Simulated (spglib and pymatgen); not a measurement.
BaSn3Au in I4mm

Space group I4mm (No. 107); a = b = 5.070 Å, c = 11.211 Å, α = β = γ = 90.00°

```
atom  site  symmetry       x       y       z
----  ----  --------  ------  ------  ------
Ba      2a       4mm  0.0000  0.0000  0.0003
Sn      2a       4mm  0.0000  0.0000  0.6013
Sn      4b      2mm.  0.0000  0.5000  0.2495
Au      2a       4mm  0.0000  0.0000  0.3572
```

### Question
Decompose the zone-centre vibrations into irreducible representations and say which are IR or Raman active.

### Answer
Point group 4mm, 5 atoms in the primitive cell, 15 modes. Γ = 4A1 + B1 + 5E. Acoustic: A1 + E. IR active: 3A1 + 4E. Raman active: 3A1 + B1 + 4E. Silent: none. (Labels as in phonopy's character tables, standard setting.)

### Question
Which tensor components does the point group allow?

### Answer
- Point group: 4mm
- Centre of inversion: no
- Chiral (Sohncke) group: no
- Spontaneous polarisation: allowed, components z
- Dielectric tensor: 2 independent; non-zero ε11, ε22, ε33
- Piezoelectric tensor: 3 independent; non-zero d15, d24, d31, d32, d33
- Elastic tensor: 6 independent; non-zero C11, C12, C13, C22, C23, C33, C44, C55, C66

(Cartesian frame: a along x, b in the xy plane; Voigt indices.)

Structure: Materials Project mp-1068048, relaxed with DFT. Analysis: spglib and pymatgen, 0.01 Å.
